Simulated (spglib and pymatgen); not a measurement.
```cif
data_La18O36W3
_chemical_formula_sum 'La18 W3 O36'
_space_group_name_H-M_alt 'R-3 :H'
_space_group_IT_number 148
_space_group_name_Hall '-R 3'
_cell_length_a 10.29740
_cell_length_b 10.29740
_cell_length_c 9.92410
_cell_angle_alpha 90.000
_cell_angle_beta 90.000
_cell_angle_gamma 120.000
loop_
_atom_site_label
_atom_site_type_symbol
_atom_site_symmetry_multiplicity
_atom_site_Wyckoff_symbol
_atom_site_fract_x
_atom_site_fract_y
_atom_site_fract_z
_atom_site_occupancy
La1 La 18 f 0.12508 0.41096 0.01813 1
W1 W 3 a 0.00000 0.00000 0.00000 1
O1 O 18 f 0.17553 0.03935 0.10662 1
O2 O 18 f 0.10595 0.62957 0.07091 1
```

Task: List the strongest reflections for Fe Kα radiation (λ = 1.93735 Å).

Result: Simulated powder pattern, Fe Kα, λ = 1.93735 Å (kinematic, ideal powder, no thermal factors, no anomalous dispersion; the 30 strongest lines at most, above 1 %, up to 2θ = 90°):

```csv
2θ (°),d (Å),I/Imax (%),hkl
16.79,6.633,2.3,(1 0 -1 1)
25.82,4.336,7.8,(0 1 -1 2)
27.56,4.067,3.6,(0 2 -2 1)
34.05,3.308,33,(0003)
35.34,3.192,100,(3 -1 -2 1)+(2 1 -3 1)
38.04,2.973,1.6,(3 0 -3 0)
40.66,2.788,44,(1 2 -3 2)+(3 -2 -1 2)
40.74,2.783,2.0,(1 1 -2 3)+(2 -1 -1 3)
47.61,2.400,2.9,(1 3 -4 1)+(4 -3 -1 1)
51.90,2.214,2.8,(4 -1 -3 2)+(3 1 -4 2)
51.97,2.211,3.8,(3 0 -3 3)+(0 3 -3 3)
53.08,2.168,1.9,(0 2 -2 4)
56.95,2.032,1.1,(4 -2 -2 3)+(2 2 -4 3)
58.00,1.998,29,(3 -1 -2 4)+(2 1 -3 4)
59.71,1.946,26,(4 1 -5 0)
60.00,1.937,1.6,(0 1 -1 5)
61.61,1.891,3.3,(5 -3 -2 2)+(2 3 -5 2)
67.15,1.752,2.5,(1 3 -4 4)+(4 -3 -1 4)
69.00,1.710,12,(1 2 -3 5)+(3 -2 -1 5)
70.55,1.677,25,(4 1 -5 3)+(5 -4 -1 3)
71.32,1.662,13,(2 4 -6 1)+(6 -4 -2 1)
71.70,1.654,2.3,(0006)
74.75,1.596,11,(6 -2 -4 2)+(4 2 -6 2)
75.56,1.581,2.1,(6 -1 -5 1)+(5 1 -6 1)
75.92,1.575,1.4,(2 -1 -1 6)+(1 1 -2 6)
77.48,1.548,1.3,(3 1 -4 5)+(4 -1 -3 5)
78.92,1.524,1.6,(1 5 -6 2)+(6 -5 -1 2)
84.17,1.445,1.4,(3 0 -3 6)+(0 3 -3 6)
85.68,1.425,2.3,(5 -3 -2 5)+(2 3 -5 5)
88.03,1.394,8.0,(2 4 -6 4)+(6 -4 -2 4)
```

Coordinates from mp-755135 of the Materials Project (computed, not measured). Analysis: spglib and pymatgen, 0.01 Å.
